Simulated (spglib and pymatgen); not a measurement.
```cif
data_S3Se9Sr12
_chemical_formula_sum 'Sr12 Se9 S3'
_space_group_name_H-M_alt 'R-3m :H'
_space_group_IT_number 166
_space_group_name_Hall '-R 3 2"'
_cell_length_a 4.39757
_cell_length_b 4.39757
_cell_length_c 43.11529
_cell_angle_alpha 90.000
_cell_angle_beta 90.000
_cell_angle_gamma 120.000
loop_
_atom_site_label
_atom_site_type_symbol
_atom_site_symmetry_multiplicity
_atom_site_Wyckoff_symbol
_atom_site_fract_x
_atom_site_fract_y
_atom_site_fract_z
_atom_site_occupancy
Sr1 Sr 6 c 0.00000 0.00000 0.12429 1
Sr2 Sr 6 c 0.00000 0.00000 0.37289 1
Se1 Se 6 c 0.00000 0.00000 0.25143 1
Se2 Se 3 b 0.00000 0.00000 0.50000 1
S1 S 3 a 0.00000 0.00000 0.00000 1
```

Question: List the strongest reflections for Cu Kα radiation (λ = 1.54184 Å).

Answer: Simulated powder pattern, Cu Kα, λ = 1.54184 Å (kinematic, ideal powder, no thermal factors, no anomalous dispersion; the 30 strongest lines at most, above 1 %, up to 2θ = 90°):

```json
[
 {"2θ (°)": "6.15", "d (Å)": "14.372", "I/Imax (%)": "2.7", "hkl": "(0003)"},
 {"2θ (°)": "24.79", "d (Å)": "3.591", "I/Imax (%)": "2.2", "hkl": "(1 0 -1 4)"},
 {"2θ (°)": "25.57", "d (Å)": "3.484", "I/Imax (%)": "1.4", "hkl": "(0 1 -1 5)"},
 {"2θ (°)": "28.70", "d (Å)": "3.110", "I/Imax (%)": "100", "hkl": "(0 1 -1 8)"},
 {"2θ (°)": "35.91", "d (Å)": "2.501", "I/Imax (%)": "1.3", "hkl": "(1 0 -1 13)"},
 {"2θ (°)": "41.03", "d (Å)": "2.200", "I/Imax (%)": "37", "hkl": "(1 0 -1 16)"},
 {"2θ (°)": "41.05", "d (Å)": "2.199", "I/Imax (%)": "38", "hkl": "(1 1 -2 0)"},
 {"2θ (°)": "50.82", "d (Å)": "1.796", "I/Imax (%)": "6.4", "hkl": "(0 0 0 24)"},
 {"2θ (°)": "50.86", "d (Å)": "1.795", "I/Imax (%)": "20", "hkl": "(2 0 -2 8)"},
 {"2θ (°)": "59.44", "d (Å)": "1.555", "I/Imax (%)": "12", "hkl": "(0 2 -2 16)"},
 {"2θ (°)": "67.30", "d (Å)": "1.391", "I/Imax (%)": "16", "hkl": "(1 1 -2 24)"},
 {"2θ (°)": "67.33", "d (Å)": "1.391", "I/Imax (%)": "17", "hkl": "(1 2 -3 8)"},
 {"2θ (°)": "74.74", "d (Å)": "1.270", "I/Imax (%)": "5.8", "hkl": "(0 1 -1 32)"},
 {"2θ (°)": "74.77", "d (Å)": "1.270", "I/Imax (%)": "12", "hkl": "(2 1 -3 16)"},
 {"2θ (°)": "74.79", "d (Å)": "1.269", "I/Imax (%)": "6.2", "hkl": "(3 0 -3 0)"},
 {"2θ (°)": "89.00", "d (Å)": "1.100", "I/Imax (%)": "3.9", "hkl": "(2 0 -2 32)"},
 {"2θ (°)": "89.05", "d (Å)": "1.099", "I/Imax (%)": "4.2", "hkl": "(2 2 -4 0)"}
]
```

The structure is the DFT-relaxed one (GGA, GGA+U or r2SCAN) of Materials Project entry mp-1218389. By spglib and pymatgen, symprec 0.01 Å.
